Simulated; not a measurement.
# Gaps and decay in KF/AgCl stacks, part 3 of 4

Aim: gap, minibands and decay constants of KF/AgCl superlattices of several periods. The crystals are KF rock salt(001) and AgCl rock salt(001), on a common net of side 3.833 Å (+0.0 % and -3.4 % against typed lattice constants near PBE's). Layer spacings come from each crystal relaxed along the normal on that net, and the joins take the mean spacing. The stacks are then relaxed. The first steps treat the bulk crystals alone. r2SCAN has lattice constants of its own, so the true strain differs.

r2SCAN DFT, plane waves, PAW files (the session's first sound run).

So far, gap on path (eV): step 3 (band edges, strain 0.0001, crystal KF rock salt(001)) 6.71; step 5 (band edges, strain -0.0337, crystal AgCl rock salt(001)) 1.32.

## Step 7: Band edges of the superlattice, atomic layers of each crystal 4×4, k-mesh 6×6×2

The band edges of this cell are searched, off the mesh as well. The next step's energy window follows from its gap.

input.yaml reads:

```yaml
crystal:
  lattice:
    - [3.833, 0.0, 0.0]
    - [0.0, 3.833, 0.0]
    - [0.0, 0.0, 21.9582779754]
  atoms:
    - { symbol: F, position: [0.0, 0.0, -3.91689e-05] }
    - { symbol: K, position: [0.5, 0.5, 0.0034588111] }
    - { symbol: F, position: [0.5, 0.5, 0.1217310945] }
    - { symbol: K, position: [0.0, 0.0, 0.1202121448] }
    - { symbol: F, position: [0.0, 0.0, 0.2390068322] }
    - { symbol: K, position: [0.5, 0.5, 0.2405257819] }
    - { symbol: F, position: [0.5, 0.5, 0.3607770957] }
    - { symbol: K, position: [0.0, 0.0, 0.3572791156] }
    - { symbol: Cl, position: [0.0, 0.0, 0.4918336929] }
    - { symbol: Ag, position: [0.5, 0.5, 0.4813185207] }
    - { symbol: Cl, position: [0.5, 0.5, 0.6138409484] }
    - { symbol: Ag, position: [0.0, 0.0, 0.6202481165] }
    - { symbol: Cl, position: [0.0, 0.0, 0.7468969783] }
    - { symbol: Ag, position: [0.5, 0.5, 0.7404898103] }
    - { symbol: Cl, position: [0.5, 0.5, 0.8689042339] }
    - { symbol: Ag, position: [0.0, 0.0, 0.879419406] }
kpoints:
  mp_grid: { grid: [6, 6, 2] }
  band_path: { path: [VBM, CBM], npoints: 24 }
scf:
  occupations: { method: fixed }
  max_iter: 120
hamiltonian:
  xc: r2scan
output:
  eigenvalues: true
  write_potential: true
  write_density: true
  volumetric_format: npy
  elf: true
```

Run with:

```
$ dft run input.yaml --threads 4 --pin off --max-ram 10240MiB --backend cpu --events-out ev --progress --plain --runs-dir out
```

Numbers of over 12 decimals in the logs are rounded to 6 here.

Log:

```text
[...]
Crystal: 16 atoms, lattice volume = 322.609 Å³
Basis set: ecut = 500 eV, 8105 PW (Γ), exchange–correlation on 120×120×648 points (64 copies of the dense FFT grid, shifted against one another)
Bands: 101, of which v1, the nominal top of the filled ones, is band 84 counted from 1 (83 counted from 0)
Symmetry: 16 space group operations
[...]
k-points: 20 of 72
[...]
SCF iter   1: F=—  HF=-44175.247252 eV  |F-HF|=—  |Δ(HF+E_count)|=         —  Δρ=7.49e-3  dr2=1.59e-1  dr2_τ=1.23e-1  ethr=1.77e-3  ⟨swp⟩=4.8  Hψ=6379  notcnv=0  defer=294
[...]
SCF iter   9: F=-44175.395007 eV  HF=-44175.395007 eV  |F-HF|=5.47e-9  |Δ(HF+E_count)|=   4.40e-8  Δρ=3.16e-6  dr2=3.48e-8  dr2_τ=3.70e-9  ethr=5.95e-11  ⟨swp⟩=12.8  Hψ=8996  notcnv=0
SCF 1 converged in 9 iterations: F = -44175.395007 eV  dr2 = 3.48e-8
[...]
SCF converged after 9 iterations
Free energy (F): -44175.395007 eV
[...]
Internal energy: -44175.395007 eV  (E = F + TS)
E sigma→0 (E₀):  -44175.395007 eV
Fermi energy:    6.253905 eV
[...]
--- Band table (eV; the first three rows and the last of 20) ---
  k-point 0: bands = [... 80 lower, 4.2845, 4.2845, 4.3751, 4.8102, 7.7942, 8.4175, 9.3293, 9.5038, ... 13 higher]
  k-point 1: bands = [... 80 lower, 4.2845, 4.2845, 4.3746, 4.8091, 7.8042, 8.3951, 9.3503, 9.4988, ... 13 higher]
  k-point 2: bands = [... 80 lower, 4.6942, 4.8312, 4.8813, 5.2139, 8.5824, 9.0037, 9.7582, 10.1093, ... 13 higher]
  k-point 19: bands = [... 80 lower, 4.1844, 4.1844, 4.6874, 4.6874, 9.1632, 9.1632, 10.0343, 10.0343, ... 13 higher]
```

Run time: 3.2 min. Hardware: 4 threads of Arm Neoverse V2, shared host; peak memory 2.1 GiB.

This step gave:

* gap on the k-mesh: 1.540 eV
* gap on path: 1.540 eV, by band count; negative where bands overlap
* edge places on path: 0, 0.8076 1/A along the path

Electronic bands along the path, in eV, zero at the Fermi level (highest filled level under fixed occupations); v1 is the highest filled band, c1 the lowest empty one:

```
  point     v4     v3     v2     v1    c1    c2    c3    c4
    VBM  -0.29  -0.29   0.00   0.00  4.65  4.70  5.06  5.17
halfway  -1.12  -1.02  -0.92  -0.83  3.05  3.30  3.87  4.44
    CBM  -1.97  -1.97  -1.88  -1.44  1.54  2.16  3.08  3.25
```

Electrostatic potential energy in the ca plane at fractional y = 0.000, with atoms of F and K and Cl and Ag within 0.2 Å of it. With pseudopotentials it is smooth inside the atoms' cores, unlike the true potential.

Values in eV, 6 rows by 16 columns, each cell a mean:
```
  7 -14 -24   7 -16 -21   6 -21 -12   4 -31  -2  -1 -26   0  -2
 10   5   3   9   7   6  10   2   5  10   4  10   8   0   8  11
  9   9   9  10  10  11  11  10  11  11  11  11  11  10  10  10
 10   9   9  10  10  10  11  10  10  11  10  11  10   9  10  10
 10   0  -4   9   2   0   9  -4   1   9  -4   7   6  -8   6  10
  5 -19 -30   6 -22 -27   5 -25 -15   2 -37  -5  -3 -30  -2  -8
```
Columns run along c (16.0 Å, from fractional 0.27 to 1.00 of the cell; values clipped at the 3rd and 97th percentile), rows up along a (3.8 Å). Atoms in or near the plane, at fractional coordinates: F at (0.00, 0.00), K at (0.36, 0.00), Cl at (0.49, 0.00), Ag at (0.62, 0.00), Cl at (0.75, 0.00), Ag at (0.88, 0.00).

ELF in the ca plane at fractional y = 0.000, with atoms of F and K and Cl and Ag within 0.2 Å of it. It is the smooth field of the valence electrons, not physical close to the nuclei.

Ten even steps from '0' (0.00) to '9' (0.87), each cell a mean:
```
83179899615996798314787522897699413678630388
72059999304899997213555311799998302455420168
31015764002578874001222100478875100122110035
00000000000123320000000000022321000000000000
00000000000000000000000000000000000000000000
00000000000001100000000000001100000000000000
10002331001356642000111000246653000111100012
51038997203799986102343211589997201244310147
83179999505998998214676412899899412567530279
94189789615994599315798522895489513689641387
```
Columns run along c (16.0 Å, from fractional 0.27 to 1.00 of the cell), rows up along a (3.8 Å). Atoms in or near the plane, at fractional coordinates: F at (0.00, 0.00), K at (0.36, 0.00), Cl at (0.49, 0.00), Ag at (0.62, 0.00), Cl at (0.75, 0.00), Ag at (0.88, 0.00).

Valence density in the ca plane at fractional y = 0.000, with atoms of F and K and Cl and Ag within 0.2 Å of it. It is the smooth field of the valence electrons, not physical close to the nuclei.

Ten steps, logarithmic in the rise over the least value, from '0' (0 e/Å³) to '9' (18 e/Å³), each cell a mean:
```
86311466642136874113566521134444311489963124
43100245431013442102455310123443211256642113
11000012110001110000122100012222100122210001
00000000000000000000000000000110000000000000
00000000000000000000000000000000000000000000
00000000000000000000000000000000000000000000
00000001000000000000011000001111000011100001
22100133310012221001233210012332100134421012
65201356541025663112566420124444311368852123
97312466652137985213666531134334312589973124
```
Columns run along c (16.0 Å, from fractional 0.00 to 0.73 of the cell), rows up along a (3.8 Å). Atoms in or near the plane, at fractional coordinates: K at (0.12, 0.00), F at (0.24, 0.00), K at (0.36, 0.00), Cl at (0.49, 0.00), Ag at (0.62, 0.00).

The searched edges give 1.54 eV, as on the mesh.

## Step 8: Minibands and complex bands along the stacking, atomic layers of each crystal 4×4, k-mesh 6×6×2

This step: r2SCAN DFT, plane waves, PAW files; complex bands by layer matching along the plane's normal.

The whole cell is now the period, so open channels are minibands and Im kz is the decay through the stack.

Changes to input.yaml since step 7:

```diff
@@ -24,3 +24,2 @@
   mp_grid: { grid: [6, 6, 2] }
-  band_path: { path: [VBM, CBM], npoints: 24 }
 scf:
@@ -32,5 +31,6 @@
   eigenvalues: true
-  write_potential: true
-  write_density: true
-  volumetric_format: npy
-  elf: true
+  transmission:
+    leads: [[0, 0]]
+    kpoints: [[0.0, 0.0], [0.0, 0.4922]]
+    e_range: [-1.5, 3.04]
+    de: 0.06
```

Log:

```text
[...]
Crystal: 16 atoms, lattice volume = 322.609 Å³
Basis set: ecut = 500 eV, 8105 PW (Γ), exchange–correlation on 120×120×648 points (64 copies of the dense FFT grid, shifted against one another)
Bands: 101, of which v1, the nominal top of the filled ones, is band 84 counted from 1 (83 counted from 0)
Symmetry: 16 space group operations
[...]
k-points: 20 of 72
[...]
SCF iter   1: F=—  HF=-44175.247252 eV  |F-HF|=—  |Δ(HF+E_count)|=         —  Δρ=7.49e-3  dr2=1.59e-1  dr2_τ=1.23e-1  ethr=1.77e-3  ⟨swp⟩=4.8  Hψ=6379  notcnv=0  defer=294
[...]
SCF iter   9: F=-44175.395007 eV  HF=-44175.395007 eV  |F-HF|=5.47e-9  |Δ(HF+E_count)|=   4.40e-8  Δρ=3.16e-6  dr2=3.48e-8  dr2_τ=3.70e-9  ethr=5.95e-11  ⟨swp⟩=12.8  Hψ=8996  notcnv=0
SCF 1 converged in 9 iterations: F = -44175.395007 eV  dr2 = 3.48e-8
[...]
transmission: 30 of 60 steps passed
transmission: 60 of 60 steps passed
SCF converged after 9 iterations
Free energy (F): -44175.395007 eV
[...]
Internal energy: -44175.395007 eV  (E = F + TS)
E sigma→0 (E₀):  -44175.395007 eV
Fermi energy:    6.253905 eV
[...]
--- Band table (eV; the first three rows and the last of 20) ---
  k-point 0: bands = [... 80 lower, 4.2845, 4.2845, 4.3751, 4.8102, 7.7942, 8.4175, 9.3293, 9.5038, ... 13 higher]
  k-point 1: bands = [... 80 lower, 4.2845, 4.2845, 4.3746, 4.8091, 7.8042, 8.3951, 9.3503, 9.4988, ... 13 higher]
  k-point 2: bands = [... 80 lower, 4.6942, 4.8312, 4.8813, 5.2139, 8.5824, 9.0037, 9.7582, 10.1093, ... 13 higher]
  k-point 19: bands = [... 80 lower, 4.1844, 4.1844, 4.6874, 4.6874, 9.1632, 9.1632, 10.0343, 10.0343, ... 13 higher]
--- Transmission ---
  basis      : 145 plane waves across, 30 finite elements along
  points     : 2, as listed
  energies   : 76 from -1.500000 to 3.000000 eV about the Fermi level, 0.060000 eV apart; the leads are filled to 0.770155 eV, and channels, transmission and decay are at 0.780000 eV
  crystal 0  : Cl4Ag4F4K4, at the sites [0, 0], period 21.9583 Å: whole cells are its period
    offset         : up to 0.0000 Å between an atom of the period and one for which it stands
    channels       : 0.000000e0 a spin
    conductance    : none, the energies end too early or step too widely for 300 K: set another output.transmission.e_range or a lower de, or, where they end at an eighth of basis.ecutwfc, a higher one
    slowest decay  : 0.3277 /Å at (0.0000, 0.0000)
```

Wall time 38 s (4 threads); peak memory 1.9 GiB; 2.5 min of CPU time.

This step gave:

```
decay constant at the filling level, zone centre          : 0.3277 Å⁻¹
decay constant at the filling level, slowest listed point : 0.3277 Å⁻¹
```

Lower lead, k parallel (0, 0); values up to 0.82073 1/Å, a degenerate pair printed once or twice; energies at which all values exceed this have no row. Im kz of the slowest decaying states against energy, zero at the highest filled level on the SCF mesh:

```csv
energy (eV),decay 1 (Å⁻¹),decay 2 (Å⁻¹),decay 3 (Å⁻¹)
-1.50,0.230,0.442,0.687
-1.38,0.263,0.476,0.710
-1.26,0.336,0.509,0.730
-1.14,0.383,0.542,0.747
-1.02,0.419,0.574,0.762
-0.90,0.444,0.601,0.775
-0.78,0.455,0.626,0.787
-0.66,0.454,0.671,0.797
-0.54,0.447,0.707,0.807
-0.42,0.437,0.651,0.815
-0.30,0.428,0.634,-
-0.18,0.418,0.627,-
-0.06,0.408,0.625,-
0.00,0.403,0.624,-
0.06,0.398,0.625,-
0.18,0.388,0.628,-
0.30,0.378,0.632,-
0.42,0.367,0.640,-
0.54,0.355,0.651,-
0.66,0.342,0.671,-
0.84,0.32,0.797,-
0.96,0.303,0.679,-
1.08,0.284,0.643,-
1.20,0.260,0.619,-
1.32,0.230,0.601,-
1.44,0.182,0.586,-
1.56,0.0780,0.571,-
1.68,0.163,0.558,-
1.80,0.172,0.545,-
1.92,0.164,0.532,-
2.04,0.135,0.519,-
2.16,0.506,-,-
2.28,0.141,0.492,-
2.40,0.167,0.477,-
2.52,0.178,0.462,-
2.64,0.181,0.444,-
2.76,0.177,0.425,-
2.88,0.163,0.403,-
3.00,0.127,0.376,-
```

Lower lead, k parallel (0, 0.4922); values up to 0.82073 1/Å, a degenerate pair printed once or twice; energies at which all values exceed this have no row. Table of Im kz of the slowest decaying states by energy, zero at the highest filled level on the SCF mesh:

| energy (eV) | decay 1 (Å⁻¹) | decay 2 (Å⁻¹) | decay 3 (Å⁻¹) | decay 4 (Å⁻¹) |
| --- | --- | --- | --- | --- |
| -1.5000 | 0.0278 | 0.0455 | 0.750 | - |
| -1.2600 | 0.273 | 0.275 | 0.779 | - |
| -1.0200 | 0.293 | 0.295 | 0.800 | - |
| -0.7800 | 0.272 | 0.816 | - | - |
| -0.4800 | 0.309 | 0.314 | - | - |
| -0.2400 | 0.364 | 0.367 | 0.726 | - |
| 0.0000 | 0.396 | 0.400 | 0.529 | 0.585 |
| 0.2400 | 0.420 | 0.423 | 0.802 | - |
| 0.4800 | 0.438 | 0.441 | - | - |
| 0.7200 | 0.453 | 0.455 | - | - |
| 1.0200 | 0.467 | 0.469 | - | - |
| 1.2600 | 0.475 | 0.478 | - | - |
| 1.5000 | 0.482 | 0.484 | - | - |
| 1.7400 | 0.486 | 0.488 | - | - |
| 1.9800 | 0.489 | 0.491 | - | - |
| 2.2200 | 0.490 | 0.491 | - | - |
| 2.5200 | 0.488 | 0.489 | - | - |
| 2.7600 | 0.485 | - | - | - |
| 3.0000 | 0.478 | - | - | - |

At the listed wavevectors the last open channel is at -0.66 eV and the next at +2.16 eV on the grid, wider than the gap, since narrow bands can fall between grid energies. At +0.78 eV, the grid energy nearest the filling level (the middle of the gap on the SCF mesh), the slowest state at the listed wavevectors decays with κ = 0.328 Å⁻¹, its amplitude falling by e over 3.1 Å.

## Step 9: Relaxing the interfaces, stack KF 1 / AgCl 2, atomic layers of each crystal 1×2

This step: r2SCAN DFT, plane waves, PAW files.

System of this step: KF (1) / AgCl (2). The cell holds 6 atoms: 1 F, 1 K, 2 Cl and 2 Ag. Cell: a = 3.833 Å, b = 3.833 Å, c = 8.768 Å, α = 77.4°, β = 77.4°, γ = 90.0°. Regions: 0: KF, 2 atoms (1 F and 1 K); 1: AgCl, 4 atoms (2 Cl and 2 Ag). The structure's axis is c.

The stack is relaxed at a fixed cell, since the spacings at the joins were only estimated. The total length stays as laid.

input.yaml reads:

```yaml
crystal:
  lattice:
    - [3.833, 0.0, 0.0]
    - [0.0, 3.833, 0.0]
    - [1.9165, 1.9165, 8.3387444304]
  atoms:
    - { symbol: F, position: [0.0, 0.0, 0.0] }
    - { symbol: K, position: [0.5, 0.5, 0.0] }
    - { symbol: Cl, position: [0.3354197823, 0.3354197823, 0.3291604353] }
    - { symbol: Ag, position: [-0.1645802177, -0.1645802177, 0.3291604353] }
    - { symbol: Cl, position: [-0.3354197823, -0.3354197823, 0.6708395647] }
    - { symbol: Ag, position: [0.1645802177, 0.1645802177, 0.6708395647] }
kpoints:
  mp_grid: { grid: [6, 6, 4] }
scf:
  occupations: { method: fixed }
  max_iter: 120
hamiltonian:
  xc: r2scan
output:
  eigenvalues: false
  forces: true
relax:
  f_tol: 0.02
  max_steps: 40
```

Log:

```text
Warning: crystal.symmetry: narrowed to the stabiliser of the k-point mesh — unitary ops 16 → 4; excluded 12 operations that carry a point of the 6×6×4 mesh (shift [0, 0, 0]) off the mesh (the run samples exactly the mesh kpoints.mp_grid names, as under crystal.symmetry.detect: false, and its converged state has the mesh's symmetry, not the crystal's; ε∞, the Born charges and the force constants of a linear response (`dielectric:` by the response, `phonons.method: dfpt`) are averaged over those of the crystal's operations that the state keeps within a tolerance, where `mesh_tensors`, `unaveraged_element` or `gamma_mean_max_change_ev_ang2` stands beside them; [rest of the remark cut]
[...]
Crystal: 6 atoms, lattice volume = 122.512 Å³
Basis set: ecut = 500 eV, 3059 PW (Γ), exchange–correlation on 120×120×256 points (64 copies of the dense FFT grid, shifted against one another)
Bands: 41, of which v1, the nominal top of the filled ones, is band 34 counted from 1 (33 counted from 0)
Symmetry: 4 space group operations
k-points: 47 of 144
[...]
SCF iter   1: F=—  HF=-19732.146623 eV  |F-HF|=—  |Δ(HF+E_count)|=         —  Δρ=8.20e-3  dr2=6.95e-2  dr2_τ=3.62e-2  ethr=1.77e-3  ⟨swp⟩=5.1  Hψ=6269  notcnv=0  defer=233
[...]
SCF iter   6: F=-19732.177191 eV  HF=-19732.177191 eV  |F-HF|=1.17e-7  |Δ(HF+E_count)|=   6.01e-7  Δρ=3.56e-5  dr2=2.03e-6  dr2_τ=1.50e-7  ethr=1.47e-8  ⟨swp⟩=4.0  Hψ=6152  notcnv=0
SCF 1 converged in 6 iterations: F = -19732.177191 eV  dr2 = 2.03e-6
[...]
relax step   1: F+E_penalty+E_count = -19732.17719073 eV  Δ(F+E_penalty+E_count) = +0.000e0 eV  max|allowed force component| = 8.861e-1 eV/Å  Δτ_max = 0.0000 Å  (6 SCF iters, dr2 threshold 1.00e-5 eV, accepted)
[...]
SCF iter   6: F=-19732.331955 eV  HF=-19732.331957 eV  |F-HF|=2.09e-6  |Δ(HF+E_count)|=   1.26e-5  Δρ=7.49e-5  dr2=8.86e-6  dr2_τ=3.71e-7  ethr=7.22e-8  ⟨swp⟩=4.0  Hψ=5502  notcnv=0
SCF 2 converged in 6 iterations: F = -19732.331955 eV  dr2 = 8.86e-6
relax step   2: F+E_penalty+E_count = -19732.33195461 eV  Δ(F+E_penalty+E_count) = -1.548e-1 eV  max|allowed force component| = 2.293e-1 eV/Å  Δτ_max = 0.1950 Å  (6 SCF iters, dr2 threshold 4.91e-5 eV, accepted)
SCF iter   1: F=—  HF=-19732.228744 eV  |F-HF|=—  |Δ(HF+E_count)|=         —  Δρ=2.92e-3  dr2=1.47e-2  dr2_τ=2.52e-1  ethr=9.92e-5  ⟨swp⟩=4.0  Hψ=4733  notcnv=0  defer=141
[...]
SCF iter   6: F=-19732.348170 eV  HF=-19732.348171 eV  |F-HF|=1.28e-6  |Δ(HF+E_count)|=   3.21e-7  Δρ=3.80e-5  dr2=1.75e-6  dr2_τ=1.04e-7  ethr=4.83e-9  ⟨swp⟩=4.0  Hψ=5765  notcnv=0
SCF 3 converged in 6 iterations: F = -19732.348170 eV  dr2 = 1.75e-6
relax step   3: F+E_penalty+E_count = -19732.34816959 eV  Δ(F+E_penalty+E_count) = -1.621e-2 eV  max|allowed force component| = 1.397e-1 eV/Å  Δτ_max = 0.0295 Å  (6 SCF iters, dr2 threshold 3.29e-6 eV, accepted)
[...]
relax step   4: F+E_penalty+E_count = -19732.35708453 eV  Δ(F+E_penalty+E_count) = -8.915e-3 eV  max|allowed force component| = 1.116e-2 eV/Å  Δτ_max = 0.0645 Å  (8 SCF iters, dr2 threshold 1.31e-6 eV, accepted)
[...]
SCF iter   2: F=-19732.357085 eV  HF=-19732.357085 eV  |F-HF|=3.54e-9  |Δ(HF+E_count)|=   1.33e-8  Δρ=3.33e-6  dr2=1.95e-8  dr2_τ=8.02e-10  ethr=6.17e-11  ⟨swp⟩=3.0  Hψ=5217  notcnv=0
SCF 5 converged in 2 iterations: F = -19732.357085 eV  dr2 = 1.95e-8
relax step   5: F+E_penalty+E_count = -19732.35708453 eV  Δ(F+E_penalty+E_count) = -5.006e-9 eV  max|allowed force component| = 1.114e-2 eV/Å  Δτ_max = 0.0000 Å  (2 SCF iters, accepted)
[...]
SCF iter   2: F=-19732.357085 eV  HF=-19732.357085 eV  |F-HF|=7.57e-10  |Δ(HF+E_count)|=   4.22e-9  Δρ=2.22e-6  dr2=9.70e-9  dr2_τ=3.39e-10  ethr=2.86e-11  ⟨swp⟩=3.0  Hψ=5004  notcnv=0
SCF 6 converged in 2 iterations: F = -19732.357085 eV  dr2 = 9.70e-9
SCF converged after 2 iterations
Free energy (F): -19732.357085 eV
[...]
Internal energy: -19732.357085 eV  (E = F + TS)
E sigma→0 (E₀):  -19732.357085 eV
Fermi energy:    6.655840 eV
[...]
--- Forces (eV/Å), atoms counted from 1 ---
  atom   1  F      0.00000000     0.00000000     0.00000000
  atom   2  K      0.00000000     0.00000000     0.00000000
  atom   3  Cl     0.00000012     0.00000012    -0.01113757
  atom   4  Ag    -0.00000023    -0.00000023     0.00583100
  atom   5  Cl    -0.00000012    -0.00000012     0.01113757
  atom   6  Ag     0.00000023     0.00000023    -0.00583100
  max |Σ_I F_I| component: 1.73e-18 eV/Å
--- Relaxed structure (5 steps of the walk, 5 accepted, 0 SCFs on fresh bases) ---
  F+E_penalty+E_count = -19732.35708453 eV   max|allowed force component| = 1.114e-2 eV/Å
  atoms:
    - { symbol: F, position: [0, 0, 0] }
    - { symbol: K, position: [0.5, 0.5, 0] }
    - { symbol: Cl, position: [0.325226, 0.325226, 0.349547] }
    - { symbol: Ag, position: [-0.154911, -0.154911, 0.309822] }
    - { symbol: Cl, position: [-0.325226, -0.325226, 0.650453] }
    - { symbol: Ag, position: [0.154911, 0.154911, 0.690178] }
[...]
```

The job ended after 23 s (4 threads; peak memory 0.8 GiB; 89 s of CPU time).

Relaxation path:

```csv
step,energy less that of the first step (eV),largest force component (eV/Å)
1,0.0000,0.8861
2,-0.1548,0.2293
3,-0.1710,0.1397
4,-0.1799,0.0112
5,-0.1799,0.0111
```

The atoms that moved most (Å):

```
atom     dx     dy      dz  length
 Cl3  0.000  0.000   0.170   0.170
 Cl5  0.000  0.000  -0.170   0.170
 Ag6  0.000  0.000   0.161   0.161
 Ag4  0.000  0.000  -0.161   0.161
```

Final coordinates:

```cif
data_structure
_symmetry_space_group_name_H-M 'P 1'
_symmetry_Int_Tables_number 1
_cell_length_a 3.8330
_cell_length_b 3.8330
_cell_length_c 8.7682
_cell_angle_alpha 77.375
_cell_angle_beta 77.375
_cell_angle_gamma 90.000
_cell_volume 122.51
loop_
_atom_site_label
_atom_site_type_symbol
_atom_site_fract_x
_atom_site_fract_y
_atom_site_fract_z
_atom_site_occupancy
F1 F 0.00000 0.00000 0.00000 1
K2 K 0.50000 0.50000 0.00000 1
Cl3 Cl 0.32523 0.32523 0.34955 1
Ag4 Ag 0.84509 0.84509 0.30982 1
Cl5 Cl 0.67477 0.67477 0.65045 1
Ag6 Ag 0.15491 0.15491 0.69018 1
```

Numbers from this step:

```yaml
free_energy: -19732.3571 eV
fermi_energy: 6.656 eV
```

The largest force component on a free atom ends at 0.011 eV/Å.

(Continued in part 4 of 4.)

[Logs are printed without paths, hosts, clocks, repeated set-up lines and the standing remarks that a program may print on its own settings, such as how far it seeks lower states.]

[Hosts, paths, dates, database ids (printed as entryN), source tags and the programs' standing remarks are cut or masked in the printed files.]
